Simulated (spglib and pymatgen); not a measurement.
Simulated powder pattern, Co Kα, λ = 1.79026 Å (kinematic, ideal powder, no thermal factors, no anomalous dispersion; the 14 strongest lines at most, above 1 %, up to 2θ = 90°):

```csv
2θ (°),I/Imax (%)
20.99,28
40.39,55
40.94,100
42.72,6.0
49.95,69
54.75,8.4
56.20,34
60.25,12
66.10,26
73.32,22
77.02,21
81.97,10
87.22,6.5
87.57,24
```

To which candidate does the pattern belong?
A) Y(CuGe)2, I4/mmm (No. 139), a = b = 4.0307 Å, c = 10.2744 Å, α = β = γ = 90.00°
B) Y(GeRh)2, I4/mmm (No. 139), a = b = 4.1110 Å, c = 10.3030 Å, α = β = γ = 90.00°
C) Y(GeRu)2, I4/mmm (No. 139), a = b = 4.2403 Å, c = 9.8294 Å, α = β = γ = 90.00°
D) Y(NiGe)2, I4/mmm (No. 139), a = b = 4.0470 Å, c = 9.7028 Å, α = β = γ = 90.00°

C, Y(GeRu)2, I4/mmm (No. 139), a = b = 4.2403 Å, c = 9.8294 Å, α = β = γ = 90.00°

Other candidates: Y(GeRh)2, DFT-relaxed, Materials Project mp-4889; Y(CuGe)2, DFT-relaxed, Materials Project mp-4520; Y(NiGe)2, DFT-relaxed, Materials Project mp-5109.

Coordinates from mp-21001 of the Materials Project (computed, not measured). Analysis: spglib and pymatgen, 0.01 Å.
